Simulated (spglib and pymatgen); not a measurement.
```cif
data_Ba4Ce8Co4S20
_chemical_formula_sum 'Ba4 Ce8 Co4 S20'
_space_group_name_H-M_alt 'I4/mcm'
_space_group_IT_number 140
_space_group_name_Hall '-I 4 2c'
_cell_length_a 7.75924
_cell_length_b 7.75924
_cell_length_c 13.40816
_cell_angle_alpha 90.000
_cell_angle_beta 90.000
_cell_angle_gamma 90.000
loop_
_atom_site_label
_atom_site_type_symbol
_atom_site_symmetry_multiplicity
_atom_site_Wyckoff_symbol
_atom_site_fract_x
_atom_site_fract_y
_atom_site_fract_z
_atom_site_occupancy
Ba1 Ba 4 a 0.00000 0.00000 0.25000 1
Ce1 Ce 8 h 0.33796 0.16204 0.00000 1
Co1 Co 4 b 0.00000 0.50000 0.25000 1
S1 S 16 l 0.14532 0.35468 0.13404 1
S2 S 4 c 0.00000 0.00000 0.00000 1
```

Problem. Describe the stacking of atomic layers parallel to (001) and the surface mesh of an ideal cut.

Solution. Surface mesh 7.759 Å × 7.759 Å, angle 90.0°, area 60.21 Å². The stacking repeats (up to a lateral shift) every 6.704 Å. Layers (atoms within 0.1 Å grouped), per mesh:

```
layer  height (Å)    atoms  gap to next (Å)
-----  ----------  -------  ---------------
1            0.00   Ce4 S2             1.80
2            1.80       S4             1.55
3            3.35  Ba2 Co2             1.55
4            4.91       S4             1.80
```

The structure is the DFT-relaxed one (GGA, GGA+U or r2SCAN) of Materials Project entry mp-22288. Worked out with spglib and pymatgen to 0.01 Å.
